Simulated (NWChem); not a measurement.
|  | SMILES | formula | geometry optimised at |
|---|---|---|---|
| A | CB(C)[SiH3] | C2H9BSi | PBE-D3(BJ)/def2-SVP |
| B | [Si](N=C=O)(F)(F)F | CF3NOSi | B3LYP/6-31G* (spherical d) |
| C | [Ge]([CH3])([Cl])([CH3])[CH3] | C3H9ClGe | PBE0/def2-SVP |
| D | F[Si][SiH3] | Si2H3F, singlet | PBE-D3(BJ)/def2-SVP |

Question: Rank by dipole moment, lowest first, as NWChem gives it at MPW1K/def2-SVP. Flexible species stand in one conformer each, which need not be the lowest.

Answer: B (0.24 D), D (1.15 D), A (1.50 D), C (2.87 D)
